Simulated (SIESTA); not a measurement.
## Sensitivity of a calculation on Mn4BiSb3 (Pmm2, 8 atoms in the cell) to its settings

```
Mn4BiSb3
1.0
    4.16428     0.00000     0.00000
    0.00000     5.66328     0.00000
    0.00000     0.00000     7.18801
Mn Sb Bi
4 3 1
Direct
  0.00000   0.25565   0.00756
  0.00000   0.74435   0.00756
  0.50000   0.25329   0.49262
  0.50000   0.74671   0.49262
  0.00000   0.00000   0.33438
  0.00000   0.50000   0.66724
  0.50000   0.50000   0.16512
  0.50000   0.00000   0.83290
```
Moments meant for the start (each program seeds them in its own way; μB, in the order of the atoms Mn Mn Mn Mn Sb Sb Sb Bi): 4.0 4.0 4.0 4.0 0.0 0.0 0.0 0.0.

Base run A: LDA PW92, numerical atomic orbitals DZP, PseudoDojo LDA standard norm-conserving potentials (rewritten from UPF to PSML) in SIESTA, self-consistent single point.

Its settings: XC.functional = LDA; XC.authors = PW92; potentials = PseudoDojo LDA standard; PAO.BasisSize = DZP; PAO.EnergyShift = 0.005 Ry; MeshCutoff = 350 Ry; kgrid.MonkhorstPack = 7 5 4; OccupationFunction = FD; ElectronicTemperature = 1578.21 K; Spin = polarized; DM.InitSpin = [1 +4.00, 2 +4.00, 3 +4.00, 4 +4.00, 5 +0.00, 6 +0.00, 7 +0.00, 8 +0.00]; MaxSCFIterations = 150; SCF.Mixer.Method = Pulay; SCF.Mixer.Weight = 0.1; SCF.Mixer.History = 8; SCF.DM.Tolerance = 1.0E-05.

The starting cell comes from a database of computed structures (which also holds hypothetical and non-ambient phases and stackings), without a prior relaxation at this level. The magnetic order is the one reached from the typed start; others were not searched systematically. Values carry the incompleteness of an atom-centred basis. In the base run, with a pressure of about -8 GPa the cell is away from its equilibrium volume at this level.

ΔF is the free energy per atom less that of run A. A dash stands where there is no value to compare (another energy zero or no entropy term, no result, no spin, no clean gap, or a mesh too coarse for one). Absolute energies have different zeros for different potentials, functionals, Hubbard and dispersion terms and are not compared across them.

Run A gave: pressure (GPa) -8.03; largest force (eV/Å) 0.043; size of the net moment (μB/atom) 1.60; k-points 73; basis size 148.

Runs:
- B: kgrid.MonkhorstPack: 7 5 4 → 5 3 3 shifted by 0.5 0.5 0.5
- C: ElectronicTemperature: 1578.21 K → 116.05 K
- D: MeshCutoff: 350 Ry → 455 Ry
- E: MaxSCFIterations: 150 → 300; SCF.Mix: default → Hamiltonian
- F: PAO.BasisSize: DZP → DZ
- G: MeshCutoff: 350 Ry → 800 Ry

What does run F change against A?

The pressure goes from -8.03 to -8.27 GPa, the largest force goes from 0.043 to 0.036 eV/Å and the size of the net moment goes from 1.60 to 1.66 μB/atom.

What does run G change against A?

The free energy stays essentially unchanged (within 1 meV/atom), the pressure stays at -8.03 GPa, the largest force goes from 0.043 to 0.039 eV/Å and the size of the net moment stays at 1.60 μB/atom.

What does run C change against A?

The free energy rises by 20.9 meV/atom, the pressure goes from -8.03 to -7.79 GPa, the largest force moves little (0.043 to 0.044 eV/Å) and the size of the net moment hardly changes (1.60 to 1.62 μB/atom).

```json
[
 {"run": "A", "ΔF (meV/atom)": "0.00", "pressure (GPa)": "-8.03", "largest force (eV/Å)": "0.043", "size of the net moment (μB/atom)": "1.60", "k-points": "73", "basis size": "148"},
 {"run": "B", "ΔF (meV/atom)": "0.44", "pressure (GPa)": "-7.65", "largest force (eV/Å)": "0.040", "size of the net moment (μB/atom)": "1.62", "k-points": "27", "basis size": "148"},
 {"run": "C", "ΔF (meV/atom)": "20.9", "pressure (GPa)": "-7.79", "largest force (eV/Å)": "0.044", "size of the net moment (μB/atom)": "1.62", "k-points": "73", "basis size": "148"},
 {"run": "D", "ΔF (meV/atom)": "0.01", "pressure (GPa)": "-8.04", "largest force (eV/Å)": "0.041", "size of the net moment (μB/atom)": "1.60", "k-points": "73", "basis size": "148"},
 {"run": "E", "ΔF (meV/atom)": "0.00", "pressure (GPa)": "-8.03", "largest force (eV/Å)": "0.043", "size of the net moment (μB/atom)": "1.60", "k-points": "73", "basis size": "148"},
 {"run": "F", "ΔF (meV/atom)": "–", "pressure (GPa)": "-8.27", "largest force (eV/Å)": "0.036", "size of the net moment (μB/atom)": "1.66", "k-points": "73", "basis size": "116"},
 {"run": "G", "ΔF (meV/atom)": "0.00", "pressure (GPa)": "-8.03", "largest force (eV/Å)": "0.039", "size of the net moment (μB/atom)": "1.60", "k-points": "73", "basis size": "148"}
]
```
